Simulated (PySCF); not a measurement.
Gas-phase reaction: i-Si4H10 + 2 SiO2 → 4 H2SiO + 2 SiH

Energies from PySCF, thermal terms from the rigid-rotor harmonic-oscillator model, ideal gas at 1 bar. † marks an energy on the PBE0/def2-TZVP geometry and frequencies. CCSD(T) freezes the core. Open shells (unrestricted): SiH (multiplicity 2); the rest are closed-shell singlets. Spin-orbit splitting is ignored; it lowers the true energy and changes the entropy of SiH. H2SiO: computed as isolated molecules; such fragments, hydroxides, amides, oligomers or adducts are transient or little studied in the gas. CCSD(T) isn't extrapolated to the basis-set limit. Warning, large T1 diagnostic: H2SiO, SiO2 (CCSD(T)/def2-SVP†).

```tsv
level	ΔH°(298 K), kJ
BLYP/def2-TZVP†	675
CCSD(T)/def2-SVP†	?
PBE/def2-TZVP†	781
PBE0/def2-SVP†	794
LDA/def2-TZVP†	?
```

Complete the blanks.


- CCSD(T)/def2-SVP†, ΔH°(298 K), kJ: 715
- LDA/def2-TZVP†, ΔH°(298 K), kJ: 892
